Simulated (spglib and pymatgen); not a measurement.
# MnInO$_{3}$: one structure

Space group P6₃/mmc (No. 194); a = b = 3.4621 Å, c = 11.8254 Å, α = β = 90.00°, γ = 120.00°

```json
[
 {"atom": "Mn", "site": "2d", "symmetry": "-6m2", "x": "0.6667", "y": "0.3333", "z": "0.2500"},
 {"atom": "In", "site": "2a", "symmetry": "-3m.", "x": "0.0000", "y": "0.0000", "z": "0.0000"},
 {"atom": "O", "site": "4f", "symmetry": "3m.", "x": "0.6667", "y": "0.3333", "z": "0.0845"},
 {"atom": "O", "site": "2b", "symmetry": "-6m2", "x": "0.0000", "y": "0.0000", "z": "0.2500"}
]
```

Which lines does a powder of this crystal give with Cu Kα radiation (λ = 1.54184 Å)?

Simulated powder pattern, Cu Kα, λ = 1.54184 Å (kinematic, ideal powder, no thermal factors, no anomalous dispersion; the 30 strongest lines at most, above 1 %, up to 2θ = 90°):

```
2θ (°)  d (Å)  I/Imax (%)          hkl
------  -----  ----------  -----------
14.98   5.913          28       (0002)
29.80   2.998          37   (1 0 -1 0)
30.23   2.956          45       (0004)
30.76   2.906          36   (1 0 -1 1)
33.51   2.674         100   (1 0 -1 2)
37.70   2.386         2.0   (1 0 -1 3)
42.96   2.105          44   (1 0 -1 4)
49.06   1.857         8.2   (1 0 -1 5)
52.89   1.731          42   (1 1 -2 0)
55.30   1.661         6.2   (1 1 -2 2)
55.82   1.647          32   (1 0 -1 6)
61.89   1.499         4.6   (2 0 -2 0)
62.14   1.494          32   (1 1 -2 4)
62.45   1.487         3.7   (2 0 -2 1)
62.87   1.478         5.3       (0008)
63.17   1.472         3.6   (1 0 -1 7)
64.08   1.453          16   (2 0 -2 2)
70.42   1.337         9.1   (2 0 -2 4)
71.11   1.326         8.7   (1 0 -1 8)
75.01   1.266         1.9   (2 0 -2 5)
80.50   1.193          11   (2 0 -2 6)
85.73   1.133         3.8   (2 1 -3 0)
86.22   1.128         2.6   (2 1 -3 1)
86.60   1.124          13   (1 1 -2 8)
86.87   1.121         1.3   (2 0 -2 7)
87.68   1.113          14   (2 1 -3 2)
88.98   1.100         6.5  (1 0 -1 10)
```

Structure: Materials Project mp-550807, relaxed with DFT. (spglib and pymatgen; tolerance 0.01 Å.)
